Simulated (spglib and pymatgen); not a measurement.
Space group P4/mbm (No. 127); a = b = 7.655 Å, c = 3.799 Å, α = β = γ = 90.00°

```csv
atom,site,symmetry,x,y,z
Ce,4h,m.2m,0.1789,0.3211,0.5000
In,2a,4/m..,0.0000,0.0000,0.0000
Cu,4g,m.2m,0.3823,0.1177,0.0000
```

All Ce atoms are moved by 0.15 Å along [111], the rest is kept.

Question: Which space group has the crystal after this change?

Answer: Monoclinic, point group m (order 2, from 16), Pearson symbol mS20. (No energy is implied.) Sites in one of the equivalent settings:

Space group Cm (No. 8); a = 10.8264 Å, b = 10.8264 Å, c = 3.7989 Å, α = 90.00°, β = 90.00°, γ = 90.00°

```
atom  site  symmetry       x       y       z
----  ----  --------  ------  ------  ------
Ce      2a         m  0.1919  0.0000  0.5131
Ce      2a         m  0.3342  0.5000  0.5131
Ce      4b         1  0.5131  0.1789  0.5131
In      4b         1  0.2500  0.2500  0.0000
Cu      2a         m  0.6177  0.0000  0.0000
Cu      2a         m  0.3823  0.0000  0.0000
Cu      4b         1  0.0000  0.1177  0.0000
```

Coordinates from mp-1206783 of the Materials Project (computed, not measured). Analysis: spglib and pymatgen, 0.01 Å.
